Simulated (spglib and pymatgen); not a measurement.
**HfPbO₃: one structure**

```yaml
crystal:
  lattice:
    - [4.15548, 0.00000, 0.00000]
    - [0.00000, 4.15548, 0.00000]
    - [0.00000, 0.00000, 4.15548]
  atoms:
    - { symbol: Hf, position: [0.50000, 0.50000, 0.50000] }
    - { symbol: Pb, position: [0.00000, 0.00000, 0.00000] }
    - { symbol: O, position: [0.00000, 0.50000, 0.50000] }
    - { symbol: O, position: [0.50000, 0.00000, 0.50000] }
    - { symbol: O, position: [0.50000, 0.50000, 0.00000] }
```

### Question
Give the reciprocal lattice vectors (with 2π) and the volume of the Brillouin zone.

### Answer
rows in 1/Å:
```
1.5120  0.0000  0.0000
0.0000  1.5120  0.0000
0.0000  0.0000  1.5120
```

Zone volume 3.457 Å⁻³.

### Question
Reduce the Γ-centred 8×8×8 Monkhorst–Pack mesh by symmetry and time reversal: how many points are left?

### Answer
35 of 512.

Coordinates from mp-22535 of the Materials Project (computed, not measured). (spglib and pymatgen; tolerance 0.01 Å.)
